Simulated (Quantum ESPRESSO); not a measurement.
Quadrupole interaction in Cs$_{2}$CaBr$_{4}$

```
CELL_PARAMETERS angstrom
     -2.83946     2.83946     9.06075
      2.83946    -2.83946     9.06075
      2.83946     2.83946    -9.06075
ATOMIC_POSITIONS crystal
  Cs 0.35784 0.35784 0.00000
  Cs 0.64216 0.64216 0.00000
  Ca 0.00000 0.00000 0.00000
  Br 0.15968 0.15968 0.00000
  Br 0.84032 0.84032 0.00000
  Br 0.50000 0.00000 0.50000
  Br 0.00000 0.50000 0.50000
```
Geometry: a computed entry of the Materials Project; it was not checked against measured cells. It is Cs2CaBr4 in I4/mmm; whether this form has been observed was not checked. Stability against distortions was not tested.

Convention: |Vzz| is the largest principal value, η_Q = (Vxx − Vyy)/Vzz, |C_Q| = |eQVzz/h|. Cores are frozen. Against all-electron runs on small test molecules, this scheme's |Vzz| missed by −5 % on Br. Cs, Ca had no test against all-electron runs. Spin–orbit coupling is left out, a limit on Cs. Static lattice: thermal averaging is not included.

Quadrupole moments taken as inputs (sizes, barn, from the tables of PySCF and pymatgen): ¹³³Cs 0.00343, ⁴³Ca 0.0408, ⁷⁹Br 0.313.

Question: What do the calculations give at each independent site (field gradients by the PAW reconstruction of the field gradient on a scalar-relativistic PBE ground state (a modified build of Quantum ESPRESSO, JTH datasets), 20 Ha, k-mesh 6×6×6 through Γ)?

Answer: 
| site | site symmetry | Vzz (10²¹ V/m²) | η_Q | ∣C_Q∣ (MHz) |
|---|---|---|---|---|
| Cs (atoms 1, 2) | 4mm | -1.60 | 0.00 | 0.13 (¹³³Cs) |
| Ca (atom 3) | 4/mmm | -0.60 | 0.00 | 0.59 (⁴³Ca) |
| Br1 (atoms 4, 5) | 4mm | 4.77 | 0.00 | 36.1 (⁷⁹Br) |
| Br2 (atoms 6, 7) | mmm | 8.12 | 0.31 | 61.5 (⁷⁹Br) |
